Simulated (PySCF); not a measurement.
Gas-phase reaction: borazine + 3 H = 3 B + 3 NH3

Computed with PySCF (xtb for GFN2) and rigid-rotor harmonic-oscillator thermochemistry at 1 bar. † marks an energy on the PBE0/def2-TZVP geometry and frequencies; other levels use their own. MP2 and CCSD(T) freeze the core. 6-31G* has spherical d functions here. Open shells (unrestricted): H (multiplicity 2), B (multiplicity 2, electronic degeneracy 6); the rest are closed-shell singlets. GFN2 has no spin-polarisation term. Spin-orbit splitting is ignored; it lowers the true energy and changes the entropy of B. MP2 isn't extrapolated to the basis-set limit; its ΔH°(298 K) is 1617.1 kJ in def2-SVP and 1508.6 kJ in def2-TZVPP. CCSD(T) isn't extrapolated to the basis-set limit. The harmonic model lacks anharmonicity and excited electronic states, which grow with temperature; levels with a mode under 35 cm⁻¹ are left out.

ΔH° and ΔS° at 298 K: CCSD(T)/def2-SVP† 1482 kJ, 406 J/K; GFN2-xTB 2056 kJ, 403 J/K; HF/6-31G* 1428 kJ, 408 J/K; MP2/def2-TZVPP† 1509 kJ, 406 J/K; PBE/def2-TZVP† 1527 kJ, 406 J/K.

**Question.** With the heat capacities included, give log10 K (1 bar) at 500, 600, 800, 1000, 2500 K from CCSD(T)/def2-SVP†, GFN2-xTB, HF/6-31G*, MP2/def2-TZVPP†, PBE/def2-TZVP†.

**Answer.** 
```
T (K)  CCSD(T)/def2-SVP†  GFN2-xTB  HF/6-31G*  MP2/def2-TZVPP†  PBE/def2-TZVP†
-----  -----------------  --------  ---------  ---------------  --------------
500               -133.6    -193.8     -127.9           -136.4          -138.3
600               -107.9    -158.1     -103.1           -110.2          -111.8
800                -75.8    -113.6      -72.2            -77.5           -78.8
1000               -56.7     -87.0      -53.8            -58.1           -59.1
2500               -11.8     -24.2      -10.6            -12.4           -12.8
```
